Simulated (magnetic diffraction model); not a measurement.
## Solving a magnetic structure from powder neutron data: NdAgSe2

Space group P2_12_12_1 (no. 19), a = 4.3480 Å, b = 6.9690 Å, c = 13.5310 Å.

```
site  atom       x       y       z
  4a    Nd  0.2219  0.2918  0.1299
  4a    Ag  0.9920  0.2849  0.3772
  4a    Se  0.7195  0.4810  0.0281
  4a    Se  0.7380  0.0758  0.2268
```

This is a made-up structure (elements placed in a structure type, unrelaxed), so the numbers test the method and describe no known phase.

Only Nd is taken to order (form factors of Nd3+); orders and moment sizes are assumed, and not adapted to the symmetry. Radiation: neutrons of λ = 4.2 Å, 3° to 70°; isotropic B of 0.1 Å² (Nd), 0.13 Å² (Ag) and 0.17 Å² (Se). Simulated constant-wavelength pattern: nuclear and magnetic terms add, the magnetic one as |2.695 fm × Σ f S⊥ exp(2πi Q·r) exp(−B s²)|², summed over all Q at one angle with the factor 1/(sin²θ cos θ). For a modulated order the moment at position r is S exp(−2πi k·r) + c.c., with S = m/2 for a sine wave of amplitude m and S = m(u + iv)/2 for moments turning in a plane, u and v being orthogonal unit vectors in it; the phase factor of the sum at Q = H + k is then exp(2πi H·r). Free-ion form factors, Sears's scattering lengths of 1992, no absorption; a label names one of the reflections at its angle. The strongest nuclear line in the range is 100, and lines under 0.2 are left out.

Above the ordering temperature:

```tsv
2θ (°)	index	I
36.17	(0 0 2)	1.4
39.63	(0 1 1)	66.1
51.27	(0 1 2)	14.4
60.97	(1 0 1)	100.0
67.37	(0 1 3)	30.7
69.40	(1 1 0)	6.6
```

Below it (cell unchanged):

```tsv
2θ (°)	I
19.87	264.5
36.17	1.4
36.19	146.5
39.63	66.1
40.64	8.9
51.27	14.4
51.72	74.5
52.10	0.6
56.28	40.6
60.92	0.2
60.97	100.0
61.64	2.9
64.03	7.9
67.37	30.7
68.07	2.8
69.40	6.6
```

**Question.** Find the propagation vector, then choose among these models:
A. moments turning in the plane of [001] and [100], 2.5 μB on Nd; signs + at (0.2219, 0.2918, 0.1299), + at (0.7219, 0.2082, 0.8701), − at (0.7781, 0.7918, 0.3701), − at (0.2781, 0.7082, 0.6299)
B. a sine wave with moments along [010] (amplitudes given), 2.5 μB on Nd; signs + at (0.2219, 0.2918, 0.1299), + at (0.7219, 0.2082, 0.8701), − at (0.7781, 0.7918, 0.3701), − at (0.2781, 0.7082, 0.6299)
C. moments turning in the plane of [100] and [010], 2.5 μB on Nd; signs + at (0.2219, 0.2918, 0.1299), + at (0.7219, 0.2082, 0.8701), − at (0.7781, 0.7918, 0.3701), − at (0.2781, 0.7082, 0.6299)
D. moments turning in the plane of [010] and [001], 2.5 μB on Nd; signs + at (0.2219, 0.2918, 0.1299), + at (0.7219, 0.2082, 0.8701), − at (0.7781, 0.7918, 0.3701), − at (0.2781, 0.7082, 0.6299)

The new lines index as (0.156 0 1) at 19.87°, (0.156 1 0) at 36.19°, (0.156 1 1) at 40.64° and (0.844 0 1) at 51.72°, that is as H ± k with k = (0.156 0 0). Satellites come in pairs about each point of the reciprocal lattice.

Magnetic intensity, observed (below minus above) and for each model:

| 2θ (°) | index | observed | A | B | C | D |
| --- | --- | --- | --- | --- | --- | --- |
| 19.87 | (0.156 0 1) | 264.5 | 222.1 | 222.1 | 401.9 | 264.5 |
| 36.19 | (0.156 1 0) | 146.5 | 268.6 | 8.1 | 138.4 | 146.5 |
| 40.64 | (0.156 1 1) | 8.9 | 15.0 | 2.1 | 10.3 | 8.9 |
| 51.72 | (0.844 0 1) | 74.5 | 39.8 | 39.8 | 44.8 | 74.5 |
| 56.28 | (0.156 0 3) | 40.6 | 39.6 | 39.6 | 78.1 | 40.6 |
| 61.64 | (0.844 0 2) | 2.9 | 1.8 | 1.8 | 2.4 | 2.9 |
| 64.03 | (0.844 1 1) | 7.9 | 6.6 | 3.4 | 5.4 | 7.9 |
| 68.07 | (0.156 1 3) | 2.8 | 3.5 | 1.9 | 4.6 | 2.8 |

Model D matches.

The structure used: k = (0.156 0 0), moments turning in the plane of [010] and [001], 2.5 μB on Nd; signs + at (0.2219, 0.2918, 0.1299), + at (0.7219, 0.2082, 0.8701), − at (0.7781, 0.7918, 0.3701), − at (0.2781, 0.7082, 0.6299).

[Logs are printed without paths, hosts, clocks, repeated set-up lines and the standing remarks that a program may print on its own settings, such as how far it seeks lower states.]
